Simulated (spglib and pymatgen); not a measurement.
**KCaI3: one structure**

```cif
data_Ca4I12K4
_chemical_formula_sum 'K4 Ca4 I12'
_space_group_name_H-M_alt 'Cmcm'
_space_group_IT_number 63
_space_group_name_Hall '-C 2c 2'
_cell_length_a 4.59755
_cell_length_b 15.19269
_cell_length_c 11.69103
_cell_angle_alpha 90.000
_cell_angle_beta 90.000
_cell_angle_gamma 90.000
loop_
_atom_site_label
_atom_site_type_symbol
_atom_site_symmetry_multiplicity
_atom_site_Wyckoff_symbol
_atom_site_fract_x
_atom_site_fract_y
_atom_site_fract_z
_atom_site_occupancy
K1 K 4 c 0.00000 0.24948 0.25000 1
Ca1 Ca 4 a 0.00000 0.00000 0.00000 1
I1 I 8 f 0.00000 0.63586 0.05705 1
I2 I 4 c 0.00000 0.07479 0.75000 1
```

**Question.** With the formal charges K +1, Ca +2, I -1, give the electrostatic site potentials and the Ewald energy per formula unit.

**Answer.** Ewald energy -28.77 eV per KCaI3 (-2776 kJ/mol). Potentials: K (4c) -7.60 V, Ca (4a) -13.45 V, I (8f) 7.61 V, I (4c) 7.83 V (zero of potential: the cell average). This is the point-charge term alone, without repulsion, polarisation or covalency.

Coordinates from mp-1205722 of the Materials Project (computed, not measured). By spglib and pymatgen, symprec 0.01 Å.
